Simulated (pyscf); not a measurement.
## Four-centre exchange: H₃Si–SiH₂–SiH₂–SiH₃ + HF -> F–SiH₂–SiH₃ + H₃Si–SiH₃

Gas phase, singlet surface, charge 0. Bonds broken: Si2–Si3, F15–H16. Bonds formed: Si2–F15, Si3–H16. Structures and frequencies: ωB97X-D3(BJ)/def2-SVP in PySCF.

Transition state (Å):

```xyz
16

Si    -0.8847    -0.6018     1.9487
Si     0.9643    -0.1920     0.6002
Si     0.2849    -0.2381    -1.8836
Si    -1.7855     0.7948    -1.5615
H     -1.9714    -1.1434     1.0810
H     -0.5289    -1.6299     2.9659
H     -1.3779     0.6331     2.6247
H      2.3483    -0.2481     1.1363
H      0.8648     1.2417     0.1333
H      0.1073    -1.3715    -2.8462
H      1.3344     0.6762    -2.4097
H     -2.8413    -0.2566    -1.5128
H     -2.0709     1.7253    -2.6919
H     -1.7938     1.5585    -0.2809
F      1.0553    -2.1435     0.2971
H      0.7931    -1.4367    -0.6717
```

One imaginary mode, 1235i cm⁻¹; descent along it reached the two sides named.

```
bond     change  reactant side (Å)  saddle  product side
-------  ------  -----------------  ------  ------------
Si2–Si3  breaks              2.339   2.575           4.2
F15–H16  breaks              0.929   1.228           2.8
Si2–F15   forms                3.1   1.977         1.643
Si3–H16   forms                2.7   1.779         1.489
```

Electronic energies relative to the separated reactants (eV):

```json
[
 {"level": "ωB97X-D3(BJ)/def2-TZVP", "barrier": "1.56", "reaction energy": "-0.97", "reverse barrier": "2.54"},
 {"level": "PBE/def2-TZVP", "barrier": "1.28", "reaction energy": "-1.03", "reverse barrier": "2.31"},
 {"level": "r²SCAN/def2-TZVP", "barrier": "1.36", "reaction energy": "-1.14", "reverse barrier": "2.50"},
 {"level": "B3LYP-D3(BJ)/def2-TZVP", "barrier": "1.51", "reaction energy": "-1.14", "reverse barrier": "2.66"},
 {"level": "PBE0-D3(BJ)/def2-TZVP", "barrier": "1.47", "reaction energy": "-0.93", "reverse barrier": "2.40"},
 {"level": "M06-2X/def2-TZVP", "barrier": "1.59", "reaction energy": "-1.21", "reverse barrier": "2.80"},
 {"level": "ωB97M-D3(BJ)/def2-TZVP", "barrier": "1.51", "reaction energy": "-1.19", "reverse barrier": "2.69"},
 {"level": "HF/def2-TZVP", "barrier": "2.55", "reaction energy": "-1.55", "reverse barrier": "4.10"}
]
```

With ωB97M-D3(BJ)/def2-TZVP energies and thermal terms (ideal gas, 1 atm, RRHO with modes under 100 cm⁻¹ raised to 100, one conformer, R ln 2 for chiral ones without a mode under 150 cm⁻¹), in eV:

```
T (K)   ΔH‡   ΔG‡     ΔH     ΔG
-----  ----  ----  -----  -----
298    1.43  1.89  -1.22  -1.28
600    1.42  2.37  -1.27  -1.32
900    1.43  2.84  -1.29  -1.34
1200   1.45  3.30  -1.30  -1.36
```

At the saddle there is also a short H–Si contact that neither side keeps. One saddle was located; it need not be the lowest between these sides.
